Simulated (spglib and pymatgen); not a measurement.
This cell was written in a non-standard basis with a shifted origin.

```
CELL_PARAMETERS angstrom
      1.04609    -2.28583     2.89482
      1.80756     4.69387    -2.02458
    -13.67144     7.89406     6.09597
ATOMIC_POSITIONS crystal
  Cu 0.21269 0.51861 0.30679
  Cu 0.41969 0.62211 0.91029
  Cu 0.62669 0.72561 0.51379
  Dy 0.41969 0.12211 0.41029
  O  0.18695 0.50574 0.79392
  O  0.92037 0.87245 0.66063
  O  0.91901 0.37177 0.15995
  O  0.65243 0.73848 0.02666
  O  0.10133 0.71293 0.50111
  O  0.73805 0.53129 0.31947
  O  0.10133 0.21293 0.50111
  O  0.73805 0.03129 0.31947
  Pb 0.19347 0.00900 0.79718
  Pb 0.64591 0.23522 0.02340
  Sr 0.86045 0.34249 0.63067
  Sr 0.97893 0.90173 0.18991
```

### Question
Determine the space group and list the independent atoms.

### Answer
Tetragonal, point group 4/mmm, Pearson symbol tP16; the primitive cell holds 16 atoms. Sites, in one of the equivalent choices of origin:

Space group P4/mmm (No. 123); a = b = 3.8340 Å, c = 16.0308 Å, α = β = γ = 90.00°

```csv
atom,site,symmetry,x,y,z
Sr,2g,4mm,0.0000,0.0000,0.2204
Dy,1a,4/mmm,0.0000,0.0000,0.0000
Cu,1b,4/mmm,0.0000,0.0000,0.5000
Cu,2h,4mm,0.5000,0.5000,0.1035
Pb,2h,4mm,0.5000,0.5000,0.3869
O,4i,2mm.,0.0000,0.5000,0.0908
O,2g,4mm,0.0000,0.0000,0.3836
O,2h,4mm,0.5000,0.5000,0.2503
```

Structure: Materials Project mp-22301, relaxed with DFT. By spglib and pymatgen, symprec 0.01 Å.
